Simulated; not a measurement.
C₂H₆FNSi, SMILES C=C[SiH](N)F.

Geometry optimised at ωB97X-D3(BJ)/def2-SVP. This is a generated structure with no PubChem entry under its InChIKey; it may be hypothetical. The values are those of a single conformer.

Two levels are set side by side: PBE/def2-SVPD and CAM-B3LYP/def2-SVPD. Energy differences of separate SCF runs at the same geometry; the states with an electron removed or added have multiplicity 2 and 2. Differences are taken from unrounded values.

```csv
quantity,PBE
vertical ionisation energy (eV),9.70
vertical singlet–triplet gap (eV),4.30
```

### Question
These are the PBE values. What does CAM-B3LYP give? (Estimate from the structure and the level; the computed values follow.)

### Answer

```tsv
quantity	CAM-B3LYP	PBE minus CAM-B3LYP
vertical ionisation energy (eV)	10.35	-0.65
vertical singlet–triplet gap (eV)	4.22	0.08
```
